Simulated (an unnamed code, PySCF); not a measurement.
This PySCF input computes a CAM-B3LYP/def2-TZVPD energy:

```python
from pyscf import gto, scf, dft

mol = gto.M(
    atom='''
    Si   -0.00000000   -0.00000000   -1.15618668
    Si    0.00000000    0.00000000    0.97977660
    H     0.00000000    0.00000000    2.46974113
    ''',
    basis='def2-tzvpd',
    charge=0,
    spin=1,
    symmetry='C2v',
    verbose=4,
)

mf = dft.UKS(mol, xc='camb3lyp').density_fit(auxbasis='def2-universal-jkfit')
mf.grids.level = 3
mf.conv_tol = 1e-9
mf.max_cycle = 100
mf.max_memory = 1500
mf.kernel()
if not mf.converged:
    mf = mf.newton()
    mf.kernel(mf.make_rdm1())
mf.analyze()
```

**Question.** Write an input for the same energy in the unnamed code and say what it gives.

**Answer.** 
Input for the unnamed code:
```yaml
crystal:
  periodic: [false, false, false]
  atoms:
    - {symbol: Si, position_ang: [-0.00000000, -0.00000000, -1.15618668]}
    - {symbol: Si, position_ang: [0.00000000, 0.00000000, 0.97977660]}
    - {symbol: H, position_ang: [0.00000000, 0.00000000, 2.46974113]}
basis:
  gaussian:
    orbitals: def2-TZVPD
hamiltonian:
  xc: {name: CAM-B3LYP}
magnetization: {spin_polarized: true, initial_magnetization: 1}
output: {forces: true}
```
It gives -579.46841 Eh, and PySCF -579.46846 Eh, a difference of 0.05 mEh, from the treatment of integrals and grids.

It need not be the lowest isomer of its formula.
